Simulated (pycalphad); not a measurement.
Computed with pycalphad from the COST 507 light-alloy database (1999), at 1 atm. The data set is of 1999 and partly superseded. Amounts are mole fractions of atoms.

Problem. Give the equilibrium state of Al-79.9Zn (at.%) at 137 °C.

Solution. HCP_ZN, fraction 0.795, with 99.76 Zn at.%; FCC_A1, fraction 0.205, with 2.9 Zn at.%.

Problem. Give the equilibrium state of Al-79.9Zn (at.%) at 417 °C.

Solution. LIQUID, fraction 0.950, with 81.2 Zn at.%; FCC_A1, fraction 0.050, with 54.9 Zn at.%.

FCC_A1 is fcc; HCP_ZN is hcp (Zn).
